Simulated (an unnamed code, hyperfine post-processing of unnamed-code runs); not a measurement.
# A contact shift by hand: 7Li in LiMnF3

A spin-polarised calculation (DFT, r2SCAN, plane-wave PAW, default files (PAW set soft_2), collinear spin, scalar-relativistic; the unnamed code) with all Mn moments parallel (S = 2.5 each) puts a spin density ρ↑ − ρ↓ of 0.007364 e/Å³, counted along the moments, at one Li nucleus (9 Mn through links of 91° (6) and 134° (6)). Take g = 2, spin-only moments and Θ = 0 K (a pure Curie law); γ/2π of 7Li is 16.5483 MHz/T.

**Task.** Find the contact field, the hyperfine constant and the contact shift at 330 K and 270 K, supposing that the crystal is a paramagnet with these local moments at both.

1. A spin density ρ_s carries a moment density μB ρ_s, and the contact field is B_c = (2μ₀/3) μB ρ_s. For 1 e/Å³ that is 7.769 T, so B_c = 0.05721 T.

2. With H = A S·I summed over the ions, A = γB_c/(2πS) = 16.5483 × 0.05721 / 2.5 = 0.379 MHz.

3. In a field B0 the paramagnet reaches only a fraction of saturation, M/M_sat = g μB (S + 1) B0 / [3 k_B (T − Θ)]. At 330 K this is 4.7495e-03 per tesla, or 4.46 % at 9.4 T.

4. The shift is that fraction of B_c over B0, so B0 drops out: δ = 0.05721 × 4.7495e-03 × 10⁶ = 272 ppm at 330 K.

5. At 270 K it scales by (330 − Θ)/(270 − Θ) = 1.222, to 332 ppm.

6. The sign says that the spin at the nucleus is parallel to the Mn moments, as where half-filled orbitals delocalise onto the site. Over this level and the 2 others of the session's ladder with the same moment and an open gap (any hybrids aside), the field runs from 0.0572 to 0.0770 T. Spin flips in this cell gave a rough Θ of -94 K, not relied on, which would scale the first shift by 0.78. Orbital and pseudocontact parts are not included.

Wall times in the study that this comes from, which may hold more runs than are used here (unnamed code, LiMnF3, 10 atoms, k-mesh 5×5×5), all on 4 threads of Arm Neoverse V2, shared host:

| run | level | charge | cutoff | runs | wall time |
| --- | --- | --- | --- | --- | --- |
| relaxation of atoms and fields at the nuclei | r2SCAN, spin-polarised | 0 | 500 eV | 1 | 24 s |
| SCF and fields at the nuclei | r2SCAN, spin-polarised | 0 | 500 eV | 2 | 19 to 20 s each |
| SCF and fields at the nuclei | PBEsol+U, spin-polarised | 0 | 420 eV | 2 | 6 to 6.8 s each |
| SCF and fields at the nuclei (altered settings) | r2SCAN, spin-polarised | +1 | 699.3 eV | 1 | 23 s |
| SCF and fields at the nuclei (altered settings) | r2SCAN, spin-polarised | 0 | 500 eV | 1 | 17 s |

[Hosts, paths, dates, database ids (printed as entryN), source tags and the programs' standing remarks are cut or masked in the printed files.]
